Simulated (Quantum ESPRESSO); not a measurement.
Rb2ScInF6, space group Fm-3m (No. 225):

```yaml
crystal:
  lattice:
    - [0.00000, 4.66538, 4.66538]
    - [4.66538, 0.00000, 4.66538]
    - [4.66538, 4.66538, 0.00000]
  atoms:
    - { symbol: Rb, position: [0.75000, 0.75000, 0.75000] }
    - { symbol: Rb, position: [0.25000, 0.25000, 0.25000] }
    - { symbol: Sc, position: [0.00000, 0.00000, 0.00000] }
    - { symbol: In, position: [0.50000, 0.50000, 0.50000] }
    - { symbol: F, position: [0.78147, 0.21853, 0.21853] }
    - { symbol: F, position: [0.21853, 0.78147, 0.78147] }
    - { symbol: F, position: [0.21853, 0.78147, 0.21853] }
    - { symbol: F, position: [0.78147, 0.21853, 0.78147] }
    - { symbol: F, position: [0.21853, 0.21853, 0.78147] }
    - { symbol: F, position: [0.78147, 0.78147, 0.21853] }
```
The geometry is a computed Materials Project entry, not a measured one. It is Rb2ScInF6 in Fm-3m; whether this form has been observed was not checked. Stability against distortions was not tested. The run has no spin polarisation.

```
site  Wyckoff letter  site symmetry
----  --------------  -------------
Rb                 c           -43m
Sc                 a           m-3m
In                 b           m-3m
F                  e            4mm
```

Cores are frozen. Against all-electron runs on small test molecules, this scheme's |Vzz| missed by −6 to +4 % (−29 % in KF) on F.

Task: Where does symmetry force the field gradient to vanish or to be axial, and what does PBE PAW (JTH datasets; density from pw.x of a modified build of Quantum ESPRESSO, gradients reconstructed from it by a script) give?

Result: 
```csv
site,by symmetry,Vzz (a.u.),η_Q
Rb,vanishes (cubic site),0,–
Sc,vanishes (cubic site),0,–
In,vanishes (cubic site),0,–
F,"axial, η = 0 (an axis of order 3 or more)",0.294,0.00
```
